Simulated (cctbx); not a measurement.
# Symmetry from intensities

Cell: a = 3.9690 Å, b = 9.2070 Å, c = 6.3920 Å, α = 90.00°, β = 91.28°, γ = 90.00°. Expected content of the cell: Ge2 Ca2 S6.

The data are simulated with cctbx, not measured: Mo Kα, λ = 0.71073 Å, to d = 0.84 Å, 50 % of the full sphere, strongest reflection 70000 counts, noise from counting, a 4 % proportional error and a noise floor of 8 counts (s.d.); no absorption, some extinction.

A first pass over the reflections prints:

```text
835 reflections to d = 0.841 A
centring   violations  <I/sigma> of those
    A        415 of   434     20.4
    B        412 of   421     21.0
    C        403 of   413     21.2
    I        420 of   429     21.6
    R        548 of   561     21.1
    F        615 of   634     20.9
Laue class    unique    Rint  (classes that these axes allow; Friedel mates merged)
P -1              617   0.039
P 1 2/m 1         405   0.037
space group    extra absences  I>4sigma  <I/sigma>
P 1 2 1                 0          0         -  acentric
P 1 21 1                6          0      -0.1  acentric
P 1 m 1                 0          0         -  acentric
P 1 2/m 1               0          0         -  centric
P 1 21/m 1              6          0      -0.1  centric
Wilson B = 0.38 A^2   <|E^2-1|> = 0.774 (0.968 centric, 0.736 acentric)   E^2>4: 1.7 %
shell (A)         n   <I/sigma>
 9.21 - 1.68     54     25.0
 1.68 - 1.33     50     24.6
 1.33 - 1.17     55     26.1
 1.17 - 1.06     48     26.2
 1.06 - 0.98     47     23.1
 0.98 - 0.93     48     24.4
 0.93 - 0.88     60     22.9
 0.88 - 0.84     43     23.0
```

**Question.** What are the lattice type, the Laue class and the likely space group?

Every centring test has many violations, so the lattice is primitive.

Rint stays low (0.037 to 0.039) up to P 1 2/m 1, the highest class in these axes.

5 settings pass the absence test. The most absences obeyed, 6, belong to P 1 21 1 and P 1 21/m 1, which absences can't tell apart.

⟨|E²−1|⟩ = 0.774 leans to a non-centrosymmetric structure. The Wilson B of 0.38 Å² means U ≈ 0.0048 Å².

The true group is P2_1 (no. 4), Laue class 2/m, non-centrosymmetric. The tables only narrow the choice to the tied entries; cell content, site symmetry and trial solutions must settle it.

This is a model crystal, built by substitution and not relaxed, with assumed displacement parameters.

Cost of the run (cctbx, space-group search, CaGeS3): 0.26 s of wall time on 1 thread of Arm Neoverse V2, shared host.

[Logs are printed without paths, hosts, clocks, repeated set-up lines and the standing remarks that a program may print on its own settings, such as how far it seeks lower states.]
